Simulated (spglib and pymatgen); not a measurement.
## CeSbAu: one structure

This cell was written in a non-standard basis with a shifted origin.

```yaml
crystal:
  lattice:
    - [-2.35893, -4.08579, -7.98029]
    - [4.71786, 0.00000, -7.98029]
    - [4.71786, 0.00000, 0.00000]
  atoms:
    - { symbol: Au, position: [0.01139, 0.15920, 0.61287] }
    - { symbol: Au, position: [0.34472, 0.32587, 0.11287] }
    - { symbol: Ce, position: [0.67805, 0.24253, 0.86287] }
    - { symbol: Ce, position: [0.67805, 0.74253, 0.36287] }
    - { symbol: Sb, position: [0.34472, 0.82587, 0.61287] }
    - { symbol: Sb, position: [0.01139, 0.65920, 0.11287] }
```

### Question
Determine the space group and list the independent atoms.

### Answer
Hexagonal, point group 6/mmm, Pearson symbol hP6; the primitive cell holds 6 atoms. Sites, in one of the equivalent choices of origin:

Space group P6₃/mmc (No. 194); a = 4.7179 Å, b = 4.7179 Å, c = 7.9803 Å, α = 90.00°, β = 90.00°, γ = 120.00°

```csv
atom,site,symmetry,x,y,z
Ce,2a,-3m.,0.0000,0.0000,0.0000
Sb,2d,-6m2,0.6667,0.3333,0.2500
Au,2c,-6m2,0.3333,0.6667,0.2500
```

The structure is the DFT-relaxed one (GGA, GGA+U or r2SCAN) of Materials Project entry mp-1018676. Analysis: spglib and pymatgen, 0.01 Å.
